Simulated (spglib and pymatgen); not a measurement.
## SnS: a form to analyse

Space group Aem2 (No. 39); a = 22.4288 Å, b = 5.7845 Å, c = 5.9032 Å, α = 90.00°, β = 90.00°, γ = 90.00°

```csv
atom,site,symmetry,x,y,z
Sn,4c,.m.,0.4349,0.2500,0.0085
S,4c,.m.,0.4518,0.2500,0.4575
```

Which lines does a powder of this crystal give with Fe Kα radiation (λ = 1.93735 Å)?

Simulated powder pattern, Fe Kα, λ = 1.93735 Å (kinematic, ideal powder, no thermal factors, no anomalous dispersion; the 30 strongest lines at most, above 1 %, up to 2θ = 90°):

```csv
2θ (°),d (Å),I/Imax (%),hkl
4.95,22.429,100,(100)
9.91,11.214,14,(200)
14.89,7.476,1.9,(300)
28.94,3.877,1.9,(211)
31.08,3.616,2.6,(311)
33.86,3.326,2.2,(411)
35.19,3.204,1.1,(700)
37.17,3.039,1.2,(511)
38.32,2.952,1.1,(002)
38.66,2.926,1.8,(102)
39.14,2.892,1.1,(020)
39.47,2.869,1.9,(120)
39.68,2.854,1.0,(202)
40.47,2.801,1.0,(220)
56.18,2.057,1.2,(122)
```

The structure is the DFT-relaxed one (GGA, GGA+U or r2SCAN) of Materials Project entry mp-554134. (spglib and pymatgen; tolerance 0.01 Å.)
